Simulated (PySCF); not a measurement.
Gas-phase reaction: GaHCl2 ⇌ GaCl + HCl

Computed with PySCF and rigid-rotor harmonic-oscillator thermochemistry at 1 bar. † marks an energy on the PBE0/def2-TZVP geometry and frequencies; other levels use their own. MP2 and CCSD(T) freeze the core. All species are closed-shell singlets. B3LYP is the form with VWN-RPA correlation. Ga: all electrons, no relativistic terms. GaHCl2: computed as isolated molecules; such fragments, hydroxides, amides, oligomers or adducts are transient or little studied in the gas. MP2 isn't extrapolated to the basis-set limit; its ΔH°(298 K) is 136.7 kJ in def2-SVP and 128.4 kJ in def2-TZVPP. CCSD(T) isn't extrapolated to the basis-set limit; its ΔH°(298 K) is 117.9 kJ in def2-SVP and 114.7 kJ in def2-TZVPP. The harmonic model lacks anharmonicity and excited electronic states, which grow with temperature; levels with a mode under 35 cm⁻¹ are left out.

| level | ΔE electronic, kJ | ΔH°(298 K), kJ | ΔS°(298 K), J/K | ΔG°(2500 K), kJ |
|---|---|---|---|---|
| B3LYP/def2-TZVP† | 83 | 82 | 127 | -216 |
| BLYP/def2-TZVP† | 65 | 65 | 127 | -234 |
| CCSD(T)/def2-TZVPP† | 115 | 115 | 127 | -184 |
| M06-2X/def2-TZVP† | 121 | 120 | 127 | -178 |
| MP2/def2-TZVPP† | 129 | 128 | 127 | -170 |
| PBE/def2-TZVP† | 94 | 93 | 127 | -205 |
| PBE0/def2-QZVP† | 106 | 106 | 127 | -192 |
| PBE0/def2-SVP† | 119 | 118 | 127 | -180 |
| PBE0/def2-TZVP | 110 | 109 | 127 | -189 |
| r2SCAN/def2-TZVP† | 123 | 123 | 127 | -176 |
ΔH° is lowest at BLYP/def2-TZVP† and highest at MP2/def2-TZVPP†. No reference value is set beside these.
